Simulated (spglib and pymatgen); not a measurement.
Ce2Mn3Cu9As7: one structure

The cell below is in an arbitrary setting: basis, origin, orientation and order of atoms are not standard.

```xyz
21
Lattice="7.4950 0.2203 7.5141 -6.7205 -7.7847 2.6303 1.5440 -0.5112 -3.6563" Properties=species:S:1:pos:R:3 pbc="T T T"
As     3.0862    -5.7969     6.5929
As    -2.1275    -4.4576     2.0141
As     3.9067    -1.9373     6.3998
As    -0.2852    -1.2243     0.1501
As     0.5758    -6.9759     3.5077
As     3.7868    -0.5702    -0.4118
As     1.9651    -3.7936     1.4596
Ce    -2.2672    -6.3405     4.4083
Ce     3.2434    -3.9278     4.2081
Cu    -3.8821    -6.1436     1.5088
Cu     6.8308    -0.4349     3.0447
Cu     0.1749    -4.5757     3.0029
Cu    -0.2849    -3.6078     0.4834
Cu    -2.6502    -4.3086    -0.4174
Cu    -5.0829    -7.7055     3.4101
Cu     3.2751    -1.7430     1.7260
Cu     4.3982    -0.7732     4.2546
Cu     0.8381    -5.6966     5.6296
Mn     1.2707    -7.2002     8.2124
Mn     6.4900    -2.2588     5.3457
Mn     1.9693    -2.3244    -0.9340
```

Q: Reduce this cell to its standard setting and name the space group.

A: Hexagonal, point group -6, Pearson symbol hP21; the primitive cell holds 21 atoms. Sites, in one of the equivalent choices of origin:

Space group P-6 (No. 174); a = 9.8321 Å, b = 9.8321 Å, c = 4.0018 Å, α = 90.00°, β = 90.00°, γ = 120.00°

```tsv
atom	site	symmetry	x	y	z
Ce	1a	-6..	0.0000	0.0000	0.0000
Ce	1f	-6..	0.6667	0.3333	0.5000
Mn	3k	m..	0.1154	0.5429	0.5000
Cu	3j	m..	0.3811	0.0879	0.0000
Cu	3j	m..	0.2130	0.3850	0.0000
Cu	3k	m..	0.2895	0.2451	0.5000
As	3j	m..	0.6284	0.0846	0.0000
As	3k	m..	0.0370	0.2503	0.5000
As	1c	-6..	0.3333	0.6667	0.0000
```

Coordinates from mp-1191913 of the Materials Project (computed, not measured). Analysis: spglib and pymatgen, 0.01 Å.
